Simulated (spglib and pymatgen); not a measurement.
An unreduced description of a crystal follows.

```
CELL_PARAMETERS angstrom
      9.73385     0.70818    -4.91237
     -4.00413     1.57951     8.92755
     -2.70023    -2.20765     6.48228
ATOMIC_POSITIONS crystal
  Sb 0.13831 0.00646 0.99895
  Sb 0.70261 0.28861 0.28110
  Sb 0.42046 0.50646 0.06325
  Sb 0.42046 0.78861 0.21680
  Si 0.92046 0.89753 0.39003
  Si 0.92046 0.39753 0.89003
  V  0.79978 0.94207 0.51505
  V  0.21070 0.85299 0.60413
  V  0.04114 0.35299 0.76501
  V  0.04114 0.56275 0.13573
  V  0.79978 0.73231 0.14433
  V  0.63022 0.06275 0.81389
  V  0.63022 0.44207 0.67593
  V  0.21070 0.23231 0.46617
```

Problem. Find the space group, the conventional cell and the occupied Wyckoff positions.

Solution. Tetragonal, point group 4/mmm, Pearson symbol tI28; the primitive cell holds 14 atoms. Sites, in one of the equivalent choices of origin:

Space group I4/mcm (No. 140); a = 9.8671 Å, b = 9.8671 Å, c = 4.6928 Å, α = 90.00°, β = 90.00°, γ = 90.00°

```json
[
 {"atom": "V", "site": "16k", "symmetry": "m..", "x": "0.0848", "y": "0.2055", "z": "0.0000"},
 {"atom": "Si", "site": "4a", "symmetry": "422", "x": "0.0000", "y": "0.0000", "z": "0.2500"},
 {"atom": "Sb", "site": "8h", "symmetry": "m.2m", "x": "0.3589", "y": "0.1411", "z": "0.0000"}
]
```

Coordinates from mp-9398 of the Materials Project (computed, not measured). (spglib and pymatgen; tolerance 0.01 Å.)
